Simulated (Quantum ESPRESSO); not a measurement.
# Input and output of a self-consistent single point for Sb (R-3m, 2 atoms in the cell) (Quantum ESPRESSO)

Method of the run: PBE, PSlibrary PAW (PBE) pseudopotentials (plane waves; Quantum ESPRESSO).

Input as run:

```fortran
&control
    calculation = 'scf'
    outdir = './tmp/'
    pseudo_dir = './'
    tprnfor = .true.
    tstress = .true.
/
&system
    ibrav = 0
    nat = 2
    ntyp = 1
    ecutwfc = 30
    ecutrho = 180
    occupations = 'smearing'
    smearing = 'fd'
    degauss = 0.0073499
/
&electrons
    conv_thr = 1.0e-11
    mixing_beta = 0.4
/
ATOMIC_SPECIES
Sb   121.7600  Sb.pbe-n-kjpaw_psl.1.0.0.UPF
CELL_PARAMETERS bohr
   4.0815553971     2.3564871072     7.1802487366
  -4.0815553971     2.3564871072     7.1802487366
   0.0000000000    -4.7129742144     7.1802487366
ATOMIC_POSITIONS crystal
Sb    0.2682600000    0.2682600000    0.2682600000
Sb    0.7317400000    0.7317400000    0.7317400000
K_POINTS automatic
6 6 6  0 0 0
```

Output, abridged:

```
     file Sb.pbe-n-kjpaw_psl.1.0.0.UPF: wavefunction(s)  5S renormalized
     Message from routine setup:
     using ibrav=0 with symmetry is DISCOURAGED, use correct ibrav instead
     G-vector sticks info
     --------------------
     sticks:   dense  smooth     PW     G-vecs:    dense   smooth      PW
     Sum         893     585    195                16957     9193    1701

     bravais-lattice index     =            0
     lattice parameter (alat)  =       8.5888  a.u.
     unit-cell volume          =     414.3635 (a.u.)^3
     number of atoms/cell      =            2
     number of atomic types    =            1
     number of electrons       =        10.00
     number of Kohn-Sham states=            9
     kinetic-energy cutoff     =      30.0000  Ry
     charge density cutoff     =     180.0000  Ry
     scf convergence threshold =      1.0E-11
     mixing beta               =       0.4000
     number of iterations used =            8  plain     mixing
     Exchange-correlation= SLA  PW   PBX  PBC
                           (   1   4   3   4   0   0   0)

     crystal axes: (cart. coord. in units of alat)
               a(1) = (   0.475216   0.274366   0.835998 )
               a(2) = (  -0.475216   0.274366   0.835998 )
               a(3) = (   0.000000  -0.548733   0.835998 )

     reciprocal axes: (cart. coord. in units 2 pi/alat)
               b(1) = (  1.052152  0.607460  0.398725 )
               b(2) = ( -1.052152  0.607460  0.398725 )
               b(3) = (  0.000000 -1.214921  0.398725 )

     ./Sb.pbe-n-kjpaw_psl.1.0.0.UPF
     Pseudo is Projector augmented-wave + core cor, Zval =  5.0
     Shape of augmentation charge: PSQ
     Using radial grid of 1243 points,  6 beta functions with:
     Q(r) pseudized with 0 coefficients

     atomic species   valence    mass     pseudopotential
     Sb                5.00   121.76000     Sb( 1.00)

     12 Sym. Ops., with inversion, found

   Cartesian axes

     site n.     atom                  positions (alat units)
         1        Sb     tau(   1) = (   0.0000000   0.0000000   0.6727944  )
         2        Sb     tau(   2) = (   0.0000000   0.0000000   1.8351994  )

     number of k points=    32  Fermi-Dirac smearing, width (Ry)=  0.0073
                       cart. coord. in units 2pi/alat
        k(    1) = (   0.0000000   0.0000000   0.0000000), wk =   0.0092593
        k(    2) = (   0.0000000  -0.2024868   0.0664542), wk =   0.0555556
        k(    3) = (   0.0000000  -0.4049736   0.1329084), wk =   0.0555556
   [... 29 lines left out ...]

     Dense  grid:    16957 G-vectors     FFT dimensions: (  40,  40,  40)

     Smooth grid:     9193 G-vectors     FFT dimensions: (  30,  30,  30)

     Initial potential from superposition of free atoms

     starting charge       9.9988, renormalised to      10.0000

     Self-consistent Calculation

     iteration #  1     ecut=    30.00 Ry     beta= 0.40
     Davidson diagonalization with overlap
     ethr =  1.00E-02,  avg # of iterations =  6.2

     Threshold (ethr) on eigenvalues was too large:
     Diagonalizing with lowered threshold

     Davidson diagonalization with overlap
     ethr =  7.55E-05,  avg # of iterations =  5.6

     total energy              =    -695.33019689 Ry
     estimated scf accuracy    <       0.00762441 Ry

     iteration #  2     ecut=    30.00 Ry     beta= 0.40
     Davidson diagonalization with overlap
     ethr =  7.62E-05,  avg # of iterations =  1.0

     total energy              =    -695.33022854 Ry
     estimated scf accuracy    <       0.00271412 Ry

     iteration #  3     ecut=    30.00 Ry     beta= 0.40
     Davidson diagonalization with overlap
     ethr =  2.71E-05,  avg # of iterations =  1.4

     total energy              =    -695.33027503 Ry
     estimated scf accuracy    <       0.00000368 Ry

   [... 5 blocks of this kind left out ...]

     iteration #  9     ecut=    30.00 Ry     beta= 0.40
     Davidson diagonalization with overlap
     ethr =  3.91E-12,  avg # of iterations =  2.2

     total energy              =    -695.33029410 Ry
     estimated scf accuracy    <          1.6E-10 Ry

     iteration # 10     ecut=    30.00 Ry     beta= 0.40
     Davidson diagonalization with overlap
     ethr =  1.58E-12,  avg # of iterations =  2.1

     End of self-consistent calculation

          k = 0.0000 0.0000 0.0000 (  1165 PWs)   bands (ev):

    -6.0288   1.7343   4.5989   4.8339   4.8339   8.5222   9.2601   9.2601
    11.8458

          k = 0.0000-0.2025 0.0665 (  1158 PWs)   bands (ev):

    -5.7274   0.6099   4.6066   4.7409   5.2096   8.3352   8.6165   8.6778
    11.2160

   [... 30 blocks of this kind left out ...]

     the Fermi energy is     6.6328 ev

!    total energy              =    -695.33029410 Ry
     estimated scf accuracy    <          8.9E-12 Ry
     smearing contrib. (-TS)   =      -0.00063897 Ry
     internal energy E=F+TS    =    -695.32965513 Ry

     The total energy is F=E-TS. E is the sum of the following terms:
     one-electron contribution =       8.59311001 Ry
     hartree contribution      =       0.95174602 Ry
     xc contribution           =     -24.41762855 Ry
     ewald contribution        =     -23.80335571 Ry
     one-center paw contrib.   =    -656.65352690 Ry

     convergence has been achieved in  10 iterations

     Forces acting on atoms (cartesian axes, Ry/au):

     atom    1 type  1   force =    -0.00000000    0.00000000   -0.00903180
     atom    2 type  1   force =     0.00000000    0.00000000    0.00903180

     Total force =     0.012773     Total SCF correction =     0.000001

          total   stress  (Ry/bohr**3)                   (kbar)     P=       21.95
   0.00015567   0.00000000  -0.00000000           22.90        0.00       -0.00
  -0.00000000   0.00015567   0.00000000           -0.00       22.90        0.00
   0.00000000  -0.00000000   0.00013629            0.00       -0.00       20.05

   JOB DONE.
```

The run converged in 10 iterations.

The starting cell comes from a database of computed structures (which also holds hypothetical and non-ambient phases and stackings), without a prior relaxation at this level. Its lattice was rescaled by a random factor within 2.5 % of one.
